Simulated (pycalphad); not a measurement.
**Effect of Zn content in Al-Zn**

All values are pycalphad results on the COST 507 light-alloy database (1999) (1 atm), not direct measurements. The database dates from 1999; later assessments differ in places, in temperatures and in the compounds included. Amounts are mole fractions of atoms. Diffusion is slow at the low end, where real alloys seldom reach equilibrium.

| alloy | liquidus (°C) | first solid | solidus (°C) | phases at 77 °C |
|---|---|---|---|---|
| Al-42.84Zn (wt.%) | 581 | FCC_A1 | 490 | FCC_A1 0.77, HCP_ZN 0.23 |
| Al-85.5Zn (wt.%) | 456 | FCC_A1 | 381 | HCP_ZN 0.71, FCC_A1 0.29 |
| Al-97.65Zn (wt.%) | 400 | HCP_ZN | 381 | HCP_ZN 0.94, FCC_A1 0.06 |

FCC_A1 is fcc; HCP_ZN is hcp (Zn).
